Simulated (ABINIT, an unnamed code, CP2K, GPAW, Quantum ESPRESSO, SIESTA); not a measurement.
**Code comparison for CaZn (P1, 2 atoms in the cell)**

Self-consistent single point, at a second geometry (lattice scaled by 0.98). First geometry:

```
CELL_PARAMETERS angstrom
      1.95899     1.13102     4.29705
     -1.95899     1.13102     4.29705
      0.00000    -2.26205     4.29705
ATOMIC_POSITIONS crystal
  Ca 0.99643 0.99747 0.99423
  Zn 0.50357 0.50253 0.50577
```

Shared settings, as the unnamed code writes them: kpoints.mp_grid.grid = 7 7 7; scf.occupations.method = gaussian; scf.occupations.width = 0.2 eV. Potentials and cutoffs stand in the table.

```tsv
code	model	ΔF from the first geometry (meV/atom)	pressure (GPa)	largest force (eV/Å)	cutoff
GPAW	PBEsol, GPAW PAW datasets PBEsol (made by gpaw-setup)	-3.0	0.62	0.304	800 eV
unnamed code	PBEsol, PAW files made with PBE	-4.5	0.43	0.299	default
SIESTA	GGA PBEsol, numerical atomic orbitals DZP, PseudoDojo PBEsol standard norm-conserving potentials (rewritten from UPF to PSML)	37.6	5.05	0.550	grid 350 Ry
ABINIT	PBEsol, PAW (JTH v2.0 PBE PAW, files made for PBE)	-4.7	0.39	0.299	816 eV
CP2K	PBEsol, GPW, DZVP-MOLOPT-SR-GTH basis, GTH-PBE potentials (GTH_POTENTIALS)	-1.9	0.74	0.304	grid 600 Ry
Quantum ESPRESSO	PBEsol, GBRV 1.5 ultrasoft (PBESOL) pseudopotentials	-4.5	0.18	0.299	50 Ry
```

The spread over the programs that give each value: ΔF from the first geometry within 42.3 meV/atom; pressure within 4.87 GPa; largest force within 0.251 eV/Å.

SIESTA and CP2K use small atom-centred bases, whose incompleteness enters pressures, forces and empty levels differently from a plane-wave cutoff. The unnamed code's pressure is given at a fixed set of plane waves, as the other plane-wave codes print theirs. In the pressure, SIESTA (by 4.64) lies more than 1 GPa from the median of the plane-wave programs. In the force vectors, SIESTA (by 0.252) lies more than 0.08 eV/Å from the median of the plane-wave programs.

The starting cell comes from a database of computed structures (which also holds hypothetical and non-ambient phases and stackings), without a prior relaxation at this level. Its atoms were displaced at random from the sites of space group no. 166. For this run, on top of that: lattice scaled by 0.98.

Left out of this page: Elk and FLEUR (not drawn, or without a comparable value).

Keys are those of the unnamed code.
